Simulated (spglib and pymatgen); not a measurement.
NaSc(SiO3)2 in C2/c

Space group C2/c (No. 15); a = 9.999 Å, b = 9.154 Å, c = 5.421 Å, α = γ = 90.00°, β = 107.61°

| atom | site | symmetry | x | y | z |
|---|---|---|---|---|---|
| Na | 4e | 2 | 0.0000 | 0.3003 | 0.2500 |
| Sc | 4e | 2 | 0.0000 | 0.1056 | 0.7500 |
| Si | 8f | 1 | 0.2904 | 0.0867 | 0.2447 |
| O | 8f | 1 | 0.3492 | 0.0040 | 0.0242 |
| O | 8f | 1 | 0.3604 | 0.2469 | 0.3040 |
| O | 8f | 1 | 0.1182 | 0.0788 | 0.1455 |

Describe the stacking of atomic layers parallel to (001) and the surface mesh of an ideal cut.

Surface mesh 6.778 Å × 6.778 Å, angle 95.0°, area 45.77 Å². The stacking repeats (up to a lateral shift) every 5.167 Å. Layers (atoms within 0.1 Å grouped), per mesh:

```tsv
layer	height (Å)	atoms	gap to next (Å)
1	0.00	O	0.25
2	0.25	O	0.63
3	0.88	O	0.26
4	1.14	O	0.28
5	1.42	Si2 Na Sc	0.28
6	1.70	O	0.26
7	1.96	O	0.63
8	2.58	O	0.25
9	2.83	O	0.63
10	3.46	O	0.26
11	3.72	O	0.28
12	4.00	Si2 Na Sc	0.28
13	4.28	O	0.26
14	4.54	O	0.63
```

Structure: Materials Project mp-7074, relaxed with DFT. Analysis: spglib and pymatgen, 0.01 Å.
